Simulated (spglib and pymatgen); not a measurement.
YbGeRh structure problem

YbGeRh: orthorhombic, a = 7.2024 Å, b = 4.3989 Å, c = 7.1017 Å, α = 90.00°, β = 90.00°, γ = 90.00°.

Problem. Compute d for (013) and (3 -1 -1) and their interplanar angle.

Solution. d(013) = 2.085 Å, d(3 -1 -1) = 2.020 Å, angle between normals 117.9°; both lie in the zone [2 9 -3].

Problem. Compute d for (0 2 -1) and (-1 3 0) and their interplanar angle.

Solution. d(0 2 -1) = 2.101 Å, d(-1 3 0) = 1.437 Å, angle between normals 20.6°; both lie in the zone [312].

Problem. Compute d for (-2 1 1) and (311) and their interplanar angle.

Solution. d(-2 1 1) = 2.594 Å, d(311) = 2.020 Å, angle between normals 103.4°; both lie in the zone [0 1 -1].

Coordinates from mp-20498 of the Materials Project (computed, not measured). By spglib and pymatgen, symprec 0.01 Å.
